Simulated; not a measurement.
```yaml
crystal:
  lattice:
    - [0.00000, 2.28757, 2.28757]
    - [2.28757, 0.00000, 2.28757]
    - [2.28757, 2.28757, 0.00000]
  atoms:
    - { symbol: O, position: [0.25000, 0.25000, 0.25000] }
    - { symbol: Mg, position: [0.00000, 0.00000, 0.00000] }
```

Q: Compute the reciprocal basis b1, b2, b3 (a_i·b_j = 2π δ_ij).

A: rows in 1/Å:
```
-1.3733   1.3733   1.3733
 1.3733  -1.3733   1.3733
 1.3733   1.3733  -1.3733
```

Zone volume 10.36 Å⁻³.

Q: How many irreducible k-points remain of a Γ-centred 8×8×8 mesh, with time reversal?

A: 29 of 512.

Relaxed structure: PBEsol, not spin-polarised, no dispersion term. The cell is a decorated prototype, which may or may not be a known phase. (spglib and pymatgen; tolerance 0.01 Å.)
